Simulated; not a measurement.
**Convergence series on the (110) slab of SiO2 (cut from a parent of space group no. 136; 12 atoms in the cell)**

```
CELL_PARAMETERS angstrom
      2.72150     0.00000     0.00000
      0.00000     6.04887     0.00000
      0.00000     0.00000    15.30600
ATOMIC_POSITIONS crystal
  Si 0.50000 0.25000 0.40222
  Si 0.00000 0.75000 0.40222
  Si 0.50000 0.75000 0.59779
  Si 0.00000 0.25000 0.59779
  O  0.00000 0.25000 0.32667
  O  0.00000 0.25000 0.47777
  O  0.50000 0.55684 0.40222
  O  0.50000 0.94316 0.40222
  O  0.00000 0.75000 0.52223
  O  0.00000 0.75000 0.67333
  O  0.50000 0.05684 0.59779
  O  0.50000 0.44316 0.59779
```

Method: PBE, PAW files (plane waves).

The starting cell comes from a database of computed structures (which also holds hypothetical and non-ambient phases and stackings), without a prior relaxation at this level. The slab is cut from that crystal, and its faces are unrelaxed. Its lattice was rescaled in the plane by a random factor within 2.5 % of one. Spin polarisation is off, though cut faces can carry moments; a gap of a slab can lie between surface states. In the base run, forces exceed 1 eV/Å.

Held fixed: kpoints.mp_grid.grid = 8 4 1; hamiltonian.xc = pbe; hamiltonian.pseudopotentials = {kind: paw} (the program's default PAW files); scf.occupations.method = fermi_dirac; scf.occupations.width = 0.1 eV; efield.axis = 3; efield.dipole_correction = true.

ΔF is the free energy per atom less that of the last row (840 eV).

The series runs over basis.ecutwfc = 170 eV; 210 eV; 250 eV; 295 eV; 335 eV; 380 eV; 420 eV; 485 eV; 545 eV; 630 eV; 735 eV; 840 eV.

Problem. From which setting on does the energy stay within 2 meV/atom of the last one?

Solution. From basis.ecutwfc = 485 eV on; the one before it is off by 2.9 meV/atom.

Problem. From which setting on does the gap on the mesh stay within 0.02 eV of the last one?

Solution. From basis.ecutwfc = 295 eV on; the one before it is off by 0.053 eV. The value it settles on is 1.167 eV at this level of theory and with the other settings as held.

```json
[
 {"basis.ecutwfc": "170 eV", "ΔF (meV/atom)": "7747.6", "largest force (eV/Å)": "4.771", "gap on the mesh (eV)": "0.889", "plane waves": "1249", "iterations": "9"},
 {"basis.ecutwfc": "210 eV", "ΔF (meV/atom)": "2917.2", "largest force (eV/Å)": "4.961", "gap on the mesh (eV)": "0.888", "plane waves": "1745", "iterations": "10"},
 {"basis.ecutwfc": "250 eV", "ΔF (meV/atom)": "951.6", "largest force (eV/Å)": "4.924", "gap on the mesh (eV)": "1.113", "plane waves": "2291", "iterations": "10"},
 {"basis.ecutwfc": "295 eV", "ΔF (meV/atom)": "247.9", "largest force (eV/Å)": "4.966", "gap on the mesh (eV)": "1.164", "plane waves": "2941", "iterations": "10"},
 {"basis.ecutwfc": "335 eV", "ΔF (meV/atom)": "69.3", "largest force (eV/Å)": "4.987", "gap on the mesh (eV)": "1.158", "plane waves": "3467", "iterations": "10"},
 {"basis.ecutwfc": "380 eV", "ΔF (meV/atom)": "13.5", "largest force (eV/Å)": "4.991", "gap on the mesh (eV)": "1.165", "plane waves": "4275", "iterations": "10"},
 {"basis.ecutwfc": "420 eV", "ΔF (meV/atom)": "2.9", "largest force (eV/Å)": "4.991", "gap on the mesh (eV)": "1.166", "plane waves": "4935", "iterations": "10"},
 {"basis.ecutwfc": "485 eV", "ΔF (meV/atom)": "1.06", "largest force (eV/Å)": "4.991", "gap on the mesh (eV)": "1.167", "plane waves": "6055", "iterations": "10"},
 {"basis.ecutwfc": "545 eV", "ΔF (meV/atom)": "0.74", "largest force (eV/Å)": "4.991", "gap on the mesh (eV)": "1.167", "plane waves": "7303", "iterations": "10"},
 {"basis.ecutwfc": "630 eV", "ΔF (meV/atom)": "0.34", "largest force (eV/Å)": "4.991", "gap on the mesh (eV)": "1.167", "plane waves": "9113", "iterations": "10"},
 {"basis.ecutwfc": "735 eV", "ΔF (meV/atom)": "0.19", "largest force (eV/Å)": "4.991", "gap on the mesh (eV)": "1.167", "plane waves": "11333", "iterations": "10"},
 {"basis.ecutwfc": "840 eV", "ΔF (meV/atom)": "0.00", "largest force (eV/Å)": "4.991", "gap on the mesh (eV)": "1.167", "plane waves": "13977", "iterations": "10"}
]
```

Gaps are taken between levels on the mesh.

Keys are those of the program.
